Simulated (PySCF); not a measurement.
Gas-phase reaction: 2 CH₃SiH + C₃H₄ (allene) → 2 vinylsilane + C

Method: PySCF energies plus ideal-gas RRHO corrections (1 bar). † marks an energy on the PBE0/def2-TZVP geometry and frequencies; other levels use their own. CCSD(T) freezes the core. 6-31G* has spherical d functions here. Open shells (unrestricted): C (multiplicity 3, electronic degeneracy 9); the rest are closed-shell singlets. Spin-orbit splitting is ignored; it lowers the true energy and changes the entropy of C. B3LYP is the form with VWN-RPA correlation. CH₃SiH: computed as isolated molecules; such fragments, hydroxides, amides, oligomers or adducts are transient or little studied in the gas. CCSD(T) isn't extrapolated to the basis-set limit; its ΔH°(298 K) is 276.3 kJ in def2-SVP and 275.9 kJ in def2-TZVPP. The harmonic model lacks anharmonicity and excited electronic states, which grow with temperature; levels with a mode under 35 cm⁻¹ are left out. Internal rotation in CH₃SiH, vinylsilane is treated as a harmonic vibration of one conformer, which makes the entropy rough.

ΔH° and ΔS° at 298 K: B3LYP/6-31G* 317 kJ, -31 J/K; B3LYP/def2-TZVP† 312 kJ, -34 J/K; CCSD(T)/def2-TZVPP† 276 kJ, -34 J/K.

With the heat capacities included, give log10 K (1 bar) at 500, 600, 800, 1800, 2500 K from B3LYP/6-31G*, B3LYP/def2-TZVP†, CCSD(T)/def2-TZVPP†.


```csv
T (K),B3LYP/6-31G*,B3LYP/def2-TZVP†,CCSD(T)/def2-TZVPP†
500,-34.8,-34.4,-30.6
600,-29.2,-28.9,-25.7
800,-22.2,-22.0,-19.6
1800,-10.2,-10.2,-9.2
2500,-7.4,-7.4,-6.7
```
